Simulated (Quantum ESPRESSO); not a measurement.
```
CELL_PARAMETERS angstrom
      6.60039    -0.01251     0.00000
     -0.01251     6.60039     0.00000
      0.00000     0.00000     4.33101
ATOMIC_POSITIONS crystal
  Sr 0.50000 0.50000 0.50000
  Ca 0.00000 0.00000 0.00000
  Cl 0.70474 0.70474 0.00000
  Cl 0.29526 0.29526 0.00000
  Cl 0.81227 0.18773 0.50000
  Cl 0.18773 0.81227 0.50000
```
The cell was made here from a computed Materials Project entry: one of 2 Ca replaced by Sr, cell and atoms relaxed (PBE without dispersion, pw.x of a modified build of Quantum ESPRESSO, symmetry kept). The parent is CaCl2 in P4₂/mnm; whether this form has been observed was not checked. The swapped cell is a model, not a known phase. Stability against distortions was not tested.

A lattice sum over point charges, one formal value an element (Ca +2, Cl -1, Sr +2), with no Sternheimer factor, costs far less than a self-consistent run. Taken along the main axis of each site's self-consistent tensor, it gives:

| site | V along that axis, point charges (a.u.) |
|---|---|
| Sr (atom 1) | 0.002 |
| Ca (atom 2) | 0.005 |
| Cl2 (atoms 5, 6) | -0.032 |

### Question
How do the values of PBE PAW (JTH datasets; density from pw.x of Quantum ESPRESSO, gradients reconstructed from it by a script) compare?

### Answer
```csv
site,"Vzz, PAW (a.u.)",PAW over point charges
Sr,-0.144,–
Ca,0.136,29
Cl2,-0.512,16
```
  Cores are frozen. Against all-electron runs on small test molecules, this scheme's |Vzz| missed by −3 to −9 % on Cl. Sr, Ca had no test against all-electron runs. Where η passes 0.9 the sign of Vzz means little.
